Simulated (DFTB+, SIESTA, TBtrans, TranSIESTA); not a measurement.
# Green-function transport: phenylene between two Al chains (relaxed at zero bias, lead layers held), part 2 of 4

Aim: how much does the transmission of phenylene between two Al chains (relaxed at zero bias, lead layers held) hang on the level of theory, and what does each level cost? The current runs along the third cell vector; the first and last atoms are layers of the leads.

SIESTA 5.4.2, TranSIESTA 5.4.2, TBtrans 5.4.2, DFTB+ 25.1 and DFTB+ 25.1, with a numpy script; PBE, numerical atomic orbitals (DZP), PseudoDojo norm-conserving files converted to PSML; other levels are named step by step (the session's first sound run).

So far. Step 2 (Relaxing the channel): The path lists 7 of the run's 8 geometries; the energy of the last one is missing from the table. From the first geometry to the last the energy changes by -0.199 eV. Step 3 (The electrode): SIESTA lists orbital radii in bohr. The longest on the lead's atoms, 7.97 bohr, is 4.22 Å, so two such orbitals overlap up to 8.43 Å; the nearest atoms of layers two apart are 12.00 Å apart. The projectors of the pseudopotentials let the Hamiltonian reach a little farther than the overlap.

## (4) Self-consistent junction, 0 V, case PBE, DZP

This step: PBE, numerical atomic orbitals (DZP), PseudoDojo norm-conserving files converted to PSML; open system by non-equilibrium Green functions (TranSIESTA 5.4.2).

System of this step: phenylene between two Al chains as built, then relaxed. The cell holds 22 atoms: 12 Al, 6 C and 4 H. Cell: a = 10.798 Å, b = 9.000 Å, c = 33.010 Å, α = 90.0°, β = 90.0°, γ = 90.0°. Regions: left electrode layer, 4 atoms (4 Al); scattering region, 14 atoms (4 Al, 6 C and 4 H); right electrode layer, 4 atoms (4 Al). Vacuum lies along a and b. The structure's axis is c.

Now the junction itself. A periodic cycle gives a start, then the density is found from Green functions with open boundaries, summed on a complex contour that starts below the deepest valence shell.

Contents of DEV.fdf:

```
SystemLabel DEV
NumberOfAtoms 22
NumberOfSpecies 3
%block ChemicalSpeciesLabel
  1 13 Al
  2 6 C
  3 1 H
%endblock ChemicalSpeciesLabel
LatticeConstant 1.0 Ang
%block LatticeVectors
  10.798181 0.000000 0.000000
  0.000000 9.000000 0.000000
  0.000000 0.000000 33.009652
%endblock LatticeVectors
AtomicCoordinatesFormat Ang
%block AtomicCoordinatesAndAtomicSpecies
  5.399090 4.500000 1.200000 1
  5.399090 4.500000 3.600000 1
  5.399090 4.500000 6.000000 1
  5.399090 4.500000 8.400000 1
  5.399090 4.500000 10.766988 1
  5.399090 4.500000 13.141194 1
  5.399091 4.500000 15.067485 2
  7.596376 4.500000 15.263759 3
  3.201806 4.500000 15.263759 3
  6.623961 4.500000 15.802057 2
  4.174219 4.500000 15.802053 2
  6.623961 4.500000 17.207595 2
  4.174217 4.500000 17.207598 2
  7.596376 4.500000 17.745893 3
  3.201807 4.500000 17.745892 3
  5.399092 4.500000 17.942168 2
  5.399090 4.500000 19.868458 1
  5.399090 4.500000 22.242664 1
  5.399090 4.500000 24.609652 1
  5.399090 4.500000 27.009652 1
  5.399090 4.500000 29.409652 1
  5.399090 4.500000 31.809652 1
%endblock AtomicCoordinatesAndAtomicSpecies
XC.Functional GGA
XC.Authors PBE
PAO.BasisSize DZP
PAO.EnergyShift 0.01 Ry
PAO.SplitNorm 0.15
Mesh.Cutoff 250 Ry
ElectronicTemperature 300 K
Spin non-polarized
MaxSCFIterations 200
SCF.MustConverge true
SCF.DM.Tolerance 0.002
SCF.H.Tolerance 0.03 eV
TS.SCF.DM.Tolerance 0.0001
TS.SCF.H.Tolerance 2.205e-04 Ry
SCF.Mixer.Method Pulay
SCF.Mixer.Weight 0.1
SCF.Mixer.History 10
WriteMullikenPop 1
%block kgrid.MonkhorstPack
  1 0 0 0.0
  0 1 0 0.0
  0 0 5 0.0
%endblock kgrid.MonkhorstPack
%block TS.Elecs
  Left
  Right
%endblock TS.Elecs
%block TS.Elec.Left
  HS ELEC.TSHS
  DM-init bulk
  chemical-potential Left
  semi-inf-direction -A3
  electrode-position 1
  bulk true
  Eta 0.0001 eV
  Out-of-core true
  tbt.Out-of-core false
%endblock TS.Elec.Left
%block TS.Elec.Right
  HS ELEC.TSHS
  DM-init bulk
  chemical-potential Right
  semi-inf-direction +A3
  electrode-position end -1
  bulk true
  Eta 0.0001 eV
  Out-of-core true
  tbt.Out-of-core false
%endblock TS.Elec.Right
%block TS.ChemPots
  Left
  Right
%endblock TS.ChemPots
%block TS.ChemPot.Left
  mu V/2
  contour.eq
    begin
      C-Left
      T-Left
    end
%endblock TS.ChemPot.Left
%block TS.Contour.C-Left
  part circle
  from -30.0 eV + V/2 to -10 kT + V/2
  points 25
  method g-legendre
%endblock TS.Contour.C-Left
%block TS.Contour.T-Left
  part tail
  from prev to inf
  points 10
  method g-fermi
%endblock TS.Contour.T-Left
%block TS.ChemPot.Right
  mu -V/2
  contour.eq
    begin
      C-Right
      T-Right
    end
%endblock TS.ChemPot.Right
%block TS.Contour.C-Right
  part circle
  from -30.0 eV - V/2 to -10 kT - V/2
  points 25
  method g-legendre
%endblock TS.Contour.C-Right
%block TS.Contour.T-Right
  part tail
  from prev to inf
  points 10
  method g-fermi
%endblock TS.Contour.T-Right
TS.Elecs.Neglect.Principal true
TS.Contours.Eq.Pole 2.5 eV
%block TS.Contours.nEq
  neq
%endblock TS.Contours.nEq
%block TS.Contour.nEq.neq
  part line
  from -|V|/2 - 5 kT to |V|/2 + 5 kT
  delta 0.02 eV
  method mid-rule
%endblock TS.Contour.nEq.neq
SaveElectrostaticPotential true
DM.UseSaveDM true
SolutionMethod transiesta
TS.Voltage 0 eV
TS.SCF.dQ.Converge false
TS.Contours.nEq.Eta 0.005 eV
```

Launch:

```bash
$ OMP_NUM_THREADS=1 mpirun -n 2 siesta DEV.fdf > dzp.scf0.out
```

Output:

```text
[set-up: chosen lines alone; mixer, timer, moment and ruler lines and repeats of a warning are left out throughout]
                           *  WELCOME TO SIESTA  *
reinit: Reading from file DEV.fdf
reinit: System Label: DEV
# WARNING: This information might be incomplete!
siesta: System type = chain
initatomlists: Number of atoms, orbitals, and projectors:     22   254   284
redata: Spin configuration                          = none
redata: Mesh Cutoff                                 =   250.0000 Ry
redata: Max. number of SCF Iter                     =      200
Total number of electrons:    64.000000
siesta: k-grid: Number of k-points = 3
ts: Voltage                                         =    0.0000 Volts
ts: Electronic temperature                          =  300.000000 K
ts: Solution method                                 =    BTD
ts:           >> Electrodes <<
ts: >> Left
ts:   Semi-infinite direction for electrode         = negative wrt. E3
ts:   Chemical shift                                =    0.000000 eV
ts:   Electronic temperature                        =  300.000000 K
ts:   Bulk H, S in electrode region                 =    T
ts: >> Right
ts:   Semi-infinite direction for electrode         = positive wrt. E3
ts:   Chemical shift                                =    0.000000 eV
ts:   Electronic temperature                        =  300.000000 K
ts:   Bulk H, S in electrode region                 =    T
ts:            >> Residual contour <<
ts:    Number of poles                              =   16
ts:          >> Equilibrium contour <<
 Left principal cell is perfect!
 Right principal cell is perfect!
Attempting to read DM, EDM from TSDE file... Failed...
Attempting to read DM from file... Failed...
transiesta: Initialization run using siesta
InitMesh: MESH = 108 x 90 x 320 = 3110400
InitMesh: Mesh cutoff (required, used) =   250.000   259.729 Ry
[...]
iscf     Eharris(eV)        E_KS(eV)     FreeEng(eV)     dDmax    Ef(eV) dHmax(eV)
   scf:    1    -1753.700796    -1764.896144    -1764.944232  1.904022 -3.992104 14.099888
   scf:    2    -1764.625477    -1769.386222    -1769.399206  0.118060 -3.842684  9.495906
   scf:    3    -1758.255961    -1769.800392    -1769.818856  0.098387 -4.050646 10.256686
   scf:    4    -1774.263771    -1773.647462    -1773.676225  0.054277 -3.974240  2.551610
   scf:    5    -1773.875813    -1773.896261    -1773.925861  0.033028 -3.980307  3.200945
   scf:    6    -1774.293438    -1774.223323    -1774.251944  0.013758 -3.952303  0.444576
   scf:    7    -1774.339328    -1774.307105    -1774.332293  0.016134 -3.948518  0.270533
   scf:    8    -1774.270698    -1774.315012    -1774.344623  0.018935 -3.967927  0.382625
   scf:    9    -1774.333294    -1774.325979    -1774.354885  0.002614 -3.968933  0.238080
   scf:   10    -1774.241087    -1774.314711    -1774.338627  0.013840 -3.973892  0.434610
   scf:   11    -1774.321892    -1774.337088    -1774.364221  0.008505 -3.977683  0.276941
   scf:   12    -1774.319757    -1774.330456    -1774.358997  0.003889 -3.984770  0.279889
   scf:   13    -1774.339329    -1774.339924    -1774.366669  0.004783 -3.983553  0.046198
   scf:   14    -1774.339702    -1774.340009    -1774.366948  0.000937 -3.989700  0.044326
   scf:   15    -1774.339999    -1774.340014    -1774.366996  0.000367 -3.991561  0.020919
SCF Convergence by DM+H criterion
max |DM_out - DM_in|         :     0.0003669593
max |H_out - H_in|      (eV) :     0.0209187284
SCF cycle converged after 15 iterations
[...]
*  WELCOME TO TRANSIESTA  *
[...]
transiesta: Initializing bulk DM in electrodes.
[...]
transiesta: Charge distribution, target =     64.00000
Total charge                  [Q]  :     64.02828
Device                        [D]  :     38.60859
Left                          [E1] :    10.71247
Left                 / device [C1] :     1.35360
Right                         [E2] :    10.71247
Right                / device [C2] :     1.35362
Other                         [O]  :      1.28753
Excess charge                [dQ]  :  2.82823E-02
ts-q:         D        E1        C1        E2        C2         dQ
ts-q:    38.651    10.712     1.362    10.712     1.362  0.876E-01
[...]
iscf     Eharris(eV)        E_KS(eV)     FreeEng(eV)     dDmax    Ef(eV) dHmax(eV)
ts-scf:    1    -2019.431009    -2020.058525    -2020.058525  0.044431 -3.991561  0.844162
ts-q:    38.029    10.712     1.335    10.712     1.341 -0.583E+00
ts-scf:    2    -2012.495082    -2016.942832    -2016.942832  0.040490 -3.991561  2.662968
ts-q:    38.626    10.712     1.388    10.712     1.387  0.113E+00
ts-scf:    3    -2024.141017    -2020.772842    -2020.772842  0.039366 -3.991561  0.527139
ts-q:    38.535    10.712     1.376    10.712     1.376  0.393E-04
ts-scf:    4    -2019.487618    -2020.148178    -2020.148178  0.009531 -3.991561  0.102865
ts-q:    38.543    10.712     1.375    10.712     1.372  0.198E-02
ts-scf:    5    -2020.144589    -2020.146798    -2020.146798  0.003071 -3.991561  0.114601
ts-q:    38.549    10.712     1.372    10.712     1.373  0.679E-02
ts-scf:    6    -2020.199455    -2020.173248    -2020.173248  0.002438 -3.991561  0.074772
ts-q:    38.583    10.712     1.377    10.712     1.376  0.484E-01
ts-scf:    7    -2020.764189    -2020.467657    -2020.467657  0.009718 -3.991561  0.233823
ts-q:    38.554    10.712     1.372    10.712     1.371  0.102E-01
ts-scf:    8    -2019.972920    -2020.224478    -2020.224478  0.004978 -3.991561  0.066302
ts-q:    38.523    10.712     1.367    10.712     1.367 -0.303E-01
ts-scf:    9    -2019.679199    -2019.957479    -2019.957479  0.005983 -3.991561  0.119363
ts-q:    38.544    10.712     1.371    10.712     1.371 -0.774E-03
ts-scf:   10    -2020.357875    -2020.155371    -2020.155371  0.004192 -3.991561  0.013201
ts-q:    38.538    10.712     1.370    10.712     1.371 -0.809E-02
ts-scf:   11    -2020.056134    -2020.106520    -2020.106520  0.001120 -3.991561  0.022290
ts-q:    38.544    10.712     1.372    10.712     1.371 -0.102E-02
ts-scf:   12    -2020.200693    -2020.152960    -2020.152960  0.001019 -3.991561  0.011463
ts-q:    38.541    10.712     1.371    10.712     1.371 -0.437E-02
ts-scf:   13    -2020.107095    -2020.130362    -2020.130362  0.000514 -3.991561  0.004596
ts-q:    38.542    10.712     1.371    10.712     1.371 -0.349E-02
ts-scf:   14    -2020.142684    -2020.136438    -2020.136438  0.000145 -3.991561  0.000229
ts-q:    38.542    10.712     1.371    10.712     1.371 -0.344E-02
ts-scf:   15    -2020.137101    -2020.136765    -2020.136765  0.000008 -3.991561  0.000045
SCF Convergence by DM+H criterion
max |DM_out - DM_in|         :     0.0000078272
max |H_out - H_in|      (eV) :     0.0000450020
     Q(TS) - Q(dev)          :    -0.0034417314
SCF cycle converged after 15 iterations
[...]
siesta: E_KS(eV) =            -1774.2297
[...]
Max    0.068814    constrained
[...]
Max    0.032635    constrained
[...]
transiesta: Charge distribution, target =     64.00000
Total charge                  [Q]  :     63.99656
Device                        [D]  :     38.54172
Left                          [E1] :    10.71247
Left                 / device [C1] :     1.37119
Right                         [E2] :    10.71247
Right                / device [C2] :     1.37119
Other                         [O]  :      1.28753
Excess charge                [dQ]  : -3.44173E-03
[...]
siesta: Final energy (eV):
siesta:  Band Struct. =    -606.967336
siesta:       Kinetic =     959.694127
siesta:       Hartree =    3105.268275
siesta:         Edftu =       0.000000
siesta:       Eso     =       0.000000
siesta:    Ext. field =       0.000000
siesta:         Exch. =    -635.317050
siesta:         Corr. =     -70.359166
siesta:     Bulk bias =       0.000000
siesta:   Exch.-corr. =    -705.676216
siesta:  Ion-electron =   -7040.712889
siesta:       Ion-ion =    1907.197047
siesta:       Ekinion =       0.000000
siesta: D3 dispersion =       0.000000
siesta:         Total =   -1774.229657
ts:         E-dN  =       0.000000
ts:     Band Stru =    -451.004770
ts:       Kinetic =     804.908333
ts:      Ion-elec =   -7131.834204
ts:         Total =   -2020.136765
siesta:         Fermi =      -3.991561
siesta: Atomic forces (eV/Ang):
siesta:      1   -0.000000    0.000000   -0.000111
siesta:      2   -0.000000    0.000000   -0.003716
siesta:      3    0.000000    0.000000    0.048560
siesta:      4   -0.000000    0.000000   -0.068814
siesta:      5    0.000000    0.000000    0.004695
siesta:      6    0.000003    0.000000   -0.024024
siesta:      7   -0.000024   -0.000000    0.002036
siesta:      8    0.032464    0.000000    0.004096
siesta:      9   -0.032560   -0.000000    0.004022
siesta:     10    0.006315    0.000000   -0.010022
siesta:     11   -0.006210   -0.000000   -0.009646
siesta:     12    0.006326   -0.000000    0.010026
siesta:     13   -0.005994    0.000000    0.009685
siesta:     14    0.032466   -0.000000   -0.004098
siesta:     15   -0.032635    0.000000   -0.003993
siesta:     16   -0.000149   -0.000000   -0.002115
siesta:     17    0.000003   -0.000000    0.024038
siesta:     18    0.000000    0.000000   -0.004695
siesta:     19   -0.000001    0.000000    0.068814
siesta:     20    0.000000    0.000000   -0.048561
siesta:     21   -0.000000   -0.000000    0.003715
siesta:     22   -0.000000    0.000000    0.000110
siesta: ----------------------------------------
siesta:    Tot    0.000004    0.000000    0.000001
[...]
WARNING: BASIS_ENTHALPY and BASIS_HARRIS_ENTHALPY files are deprecated. They will be removed in future releases.
[...]
Mulliken Atomic Populations:
Atom #   charge [q] valence [e]  Species
     1     0.000000    3.000000  Al
     2    -0.000000    3.000000  Al
     3    -0.000166    3.000166  Al
     4    -0.041661    3.041661  Al
     5    -0.076799    3.076799  Al
     6    -0.042027    3.042027  Al
     7     0.086692    3.913308  C
     8    -0.208565    1.208565  H
     9    -0.208565    1.208565  H
    10     0.246406    3.753594  C
    11     0.246406    3.753594  C
    12     0.246406    3.753594  C
    13     0.246407    3.753593  C
    14    -0.208565    1.208565  H
    15    -0.208566    1.208566  H
    16     0.086693    3.913307  C
    17    -0.042028    3.042028  Al
    18    -0.076799    3.076799  Al
    19    -0.041661    3.041661  Al
    20    -0.000166    3.000166  Al
    21    -0.000000    3.000000  Al
    22    -0.000000    3.000000  Al
--------------------
 Total     0.003442
[...]
dhscf: Vacuum level (max, mean) =   -0.073984   -0.240689 eV
[...]
Job completed
Job completed
```

Wall time 97 s (2 MPI ranks of Intel Xeon Platinum 8259CL at 2.50GHz (Skylake/Cascade Lake), shared host); peak memory 0.94 GiB.

Numbers from this step:

```yaml
orbitals: 254
excess_charge_of_the_open_region: -0.00344 e
```

The open region is not held to a fixed charge; it ends 0.0034 electron under neutrality, which is small.

[end of part 2 of 4]

[Logs are printed without paths, hosts, clocks, repeated set-up lines and the standing remarks that a program may print on its own settings, such as how far it seeks lower states.]

[Hosts, paths, dates, database ids (printed as entryN), source tags and the programs' standing remarks are cut or masked in the printed files.]

[The hand estimate by Mott's formula is printed only where it lies within 25 % of the full integral.]
